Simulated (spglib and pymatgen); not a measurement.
Total pair distribution g(r) of the ideal crystal, all pairs weighted alike, broadened by a Gaussian of σ = 0.08 Å:

```
r (Å) | g(r)
      2.0 |  0.00
      2.1 | # 0.06
      2.2 | ####### 0.67
      2.3 | ################## 1.87
      2.4 | ################## 1.80
      2.5 | ########## 1.00
      2.6 | #### 0.38
      2.7 | ### 0.29
      2.8 | ########### 1.14
      2.9 | ############################## 3.03
      3.0 | ############################## 3.03
      3.1 | ######################## 2.43
      3.2 | ######################### 2.57
      3.3 | ########### 1.10
      3.4 | # 0.12
      3.5 |  0.01
      3.6 | # 0.11
      3.7 | ### 0.32
      3.8 | #### 0.41
      3.9 | #### 0.45
      4.0 | ########### 1.09
      4.1 | ################### 1.89
      4.2 | ############# 1.34
      4.3 | ######## 0.76
      4.4 | ###### 0.57
      4.5 | ### 0.27
      4.6 | ## 0.19
      4.7 | ####### 0.72
      4.8 | ############## 1.41
      4.9 | ############## 1.47
      5.0 | ############# 1.33
      5.1 | ############### 1.48
      5.2 | ############## 1.39
      5.3 | ########## 1.02
      5.4 | ######## 0.86
      5.5 | ########## 1.02
      5.6 | ######### 0.96
      5.7 | ######## 0.84
      5.8 | ############ 1.21
      5.9 | ############ 1.24
      6.0 | ########## 1.03
```

**Question.** Pick the candidate that matches the pair distribution.
A) TmCo3P2, Pmmn, origin choice 1 (No. 59), a = 3.6534 Å, b = 10.3690 Å, c = 12.0220 Å, α = β = γ = 90.00°
B) TmInCo4, F-43m (No. 216), a = b = c = 7.0101 Å, α = β = γ = 90.00°
C) Li(TmGe2)2, Pm (No. 6), a = 4.0489 Å, b = 3.9865 Å, c = 8.6452 Å, α = γ = 90.00°, β = 103.38°
D) Tm5(Co2Ge5)2, P4/mbm (No. 127), a = b = 12.5807 Å, c = 4.1202 Å, α = β = γ = 90.00°

**Answer.** D, Tm5(Co2Ge5)2, P4/mbm (No. 127), a = b = 12.5807 Å, c = 4.1202 Å, α = β = γ = 90.00°

Other candidates: TmCo3P2, DFT-relaxed, Materials Project mp-1204407; Li(TmGe2)2, DFT-relaxed, Materials Project mp-1222756; TmInCo4, DFT-relaxed, Materials Project mp-1207201.

The structure is the DFT-relaxed one (GGA, GGA+U or r2SCAN) of Materials Project entry mp-1198925. (spglib and pymatgen; tolerance 0.01 Å.)
